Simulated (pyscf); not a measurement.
Optimised with ωB97X-D3(BJ)/def2-SVP in PySCF.

Task: For `[SiH3][SiH2][GeH3]` + `[FH]` + `[FH]` → `[F][SiH]([SiH3])[GeH3]` + `[H][H]` + `[FH]`, a multi-bond step (singlet surface; H–Si, F–H, F–H broken, F–Si, H–H, F–H formed), PBE/def2-TZVP gives ΔE‡ = 67.7 kJ/mol and ΔE = -90.8 kJ/mol (zero: the separated reactants). In which direction and how far do r²SCAN/def2-TZVP, PBE0-D3(BJ)/def2-TZVP, ωB97M-D3(BJ)/def2-TZVP move these?

Result: r²SCAN: ΔE‡ = 74.4 kJ/mol, ΔE = -99.8 kJ/mol; PBE0-D3(BJ): ΔE‡ = 90.6 kJ/mol, ΔE = -85.3 kJ/mol; ωB97M-D3(BJ): ΔE‡ = 103.7 kJ/mol, ΔE = -93.7 kJ/mol. PBE's barrier lies under all of them, by 6.7 to 36.0 kJ/mol. Its reaction energy lies among theirs. On the reactant side the descent ends in a bound adduct, 38.1 kJ/mol under the separated species and 143.9 kJ/mol under the saddle at ωB97X-D3(BJ)/def2-TZVP. On the product side the descent ends in a complex (not fully relaxed), 27.9 kJ/mol under the separated species and 228.2 kJ/mol under the saddle at ωB97X-D3(BJ)/def2-TZVP. One saddle was located; it need not be the lowest between these sides. Elements up to Kr have no core potential and no relativistic terms here.
